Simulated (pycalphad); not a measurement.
CALPHAD calculation (pycalphad, COST 507 light-alloy database (1999)), 1 atm. The data set is of 1999 and partly superseded.

Q: How does the equilibrium phase assembly of Zn-59.62Sn (wt.%) change on cooling from 900 K to 300 K?

A: 
```
T (K)       phases above         phases below
-----  -----------------  -------------------
618.4             liquid    hcp (Zn) + liquid
471.7  hcp (Zn) + liquid  bct (Sn) + hcp (Zn)
```
Changes were sought between steps of 25 K, so a narrower field can be missed.
